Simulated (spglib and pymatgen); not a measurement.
An unreduced description of a crystal follows.

```cif
data_Ga2Mn2S14Sm6
_chemical_formula_sum 'Ga2 Mn2 S14 Sm6'
_space_group_name_H-M_alt 'P 1'
_space_group_IT_number 1
_cell_length_a 11.67450
_cell_length_b 9.97461
_cell_length_c 9.97461
_cell_angle_alpha 60.000
_cell_angle_beta 115.290
_cell_angle_gamma 148.693
loop_
_space_group_symop_operation_xyz
  'x, y, z'
loop_
_atom_site_label
_atom_site_type_symbol
_atom_site_fract_x
_atom_site_fract_y
_atom_site_fract_z
_atom_site_occupancy
Ga1 Ga 0.29279 0.83239 0.79747 1
Ga2 Ga 0.79279 0.99906 0.46414 1
Mn1 Mn 0.43879 0.31172 0.13080 1
Mn2 Mn 0.93879 0.81172 0.13080 1
S1 S 0.92158 0.46118 0.79747 1
S2 S 0.16511 0.94438 0.37225 1
S3 S 0.95190 0.91963 0.55111 1
S4 S 0.95190 0.30972 0.22560 1
S5 S 0.45190 0.83994 0.03600 1
S6 S 0.95190 0.24514 0.61569 1
S7 S 0.66511 0.29659 0.27859 1
S8 S 0.45190 0.90452 0.64591 1
S9 S 0.66511 0.63170 0.88935 1
S10 S 0.66511 0.68583 0.22446 1
S11 S 0.45190 0.23003 0.71049 1
S12 S 0.16511 0.27949 0.98301 1
S13 S 0.16511 0.89025 0.03714 1
S14 S 0.42158 0.62785 0.46414 1
Sm1 Sm 0.21620 0.32332 0.27179 1
Sm2 Sm 0.71620 0.44814 0.50598 1
Sm3 Sm 0.21620 0.23012 0.75562 1
Sm4 Sm 0.71620 0.35494 0.98981 1
Sm5 Sm 0.21620 0.71395 0.36499 1
Sm6 Sm 0.71620 0.96431 0.89661 1
```

**Question.** Find the space group, the conventional cell and the occupied Wyckoff positions.

**Answer.** Hexagonal, point group 6, Pearson symbol hP24; the primitive cell holds 24 atoms. Sites, in one of the equivalent choices of origin:

Space group P6₃ (No. 173); a = b = 9.975 Å, c = 6.066 Å, α = β = 90.00°, γ = 120.00°

| atom | site | symmetry | x | y | z |
|---|---|---|---|---|---|
| Sm | 6c | 1 | 0.3752 | 0.2342 | 0.2454 |
| Mn | 2a | 3.. | 0.0000 | 0.0000 | 0.0229 |
| Ga | 2b | 3.. | 0.3333 | 0.6667 | 0.1689 |
| S | 6c | 1 | 0.0937 | 0.2414 | 0.2965 |
| S | 6c | 1 | 0.0948 | 0.5797 | 0.0097 |
| S | 2b | 3.. | 0.6667 | 0.3333 | 0.0401 |

Coordinates from mp-1191873 of the Materials Project (computed, not measured). Analysis: spglib and pymatgen, 0.01 Å.
